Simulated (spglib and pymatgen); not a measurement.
PbBrF in P4/nmm

```cif
data_Br2F2Pb2
_chemical_formula_sum 'Pb2 Br2 F2'
_space_group_name_H-M_alt 'P4/nmm :1'
_space_group_IT_number 129
_space_group_name_Hall 'P 4ab 2ab -1ab'
_cell_length_a 4.18506
_cell_length_b 4.18506
_cell_length_c 7.66234
_cell_angle_alpha 90.000
_cell_angle_beta 90.000
_cell_angle_gamma 90.000
loop_
_space_group_symop_operation_xyz
  'x, y, z'
  '-y+1/2, x+1/2, z'
  '-x, -y, z'
  'y+1/2, -x+1/2, z'
  'x+1/2, -y+1/2, -z'
  '-y, -x, -z'
  '-x+1/2, y+1/2, -z'
  'y, x, -z'
  '-x+1/2, -y+1/2, -z'
  'y, -x, -z'
  'x+1/2, y+1/2, -z'
  '-y, x, -z'
  '-x, y, z'
  'y+1/2, x+1/2, z'
  'x, -y, z'
  '-y+1/2, -x+1/2, z'
loop_
_atom_site_label
_atom_site_type_symbol
_atom_site_symmetry_multiplicity
_atom_site_Wyckoff_symbol
_atom_site_fract_x
_atom_site_fract_y
_atom_site_fract_z
_atom_site_occupancy
Pb1 Pb 2 c 0.50000 0.00000 0.19060 1
Br1 Br 2 c 0.00000 0.50000 0.34727 1
F1 F 2 a 0.00000 0.00000 0.00000 1
```

Q: What layers does a cut along (110) meet, and what is the surface unit cell?

A: Surface mesh 5.919 Å × 7.662 Å, angle 90.0°, area 45.35 Å². The stacking repeats (up to a lateral shift) every 2.959 Å. Layers (atoms within 0.1 Å grouped), per mesh:

```json
[
 {"layer": "1", "height (Å)": "0.00", "atoms": "Br2 Pb2", "gap to next (Å)": "1.48"},
 {"layer": "2", "height (Å)": "1.48", "atoms": "F2", "gap to next (Å)": "1.48"}
]
```

Coordinates from mp-23008 of the Materials Project (computed, not measured). By spglib and pymatgen, symprec 0.01 Å.
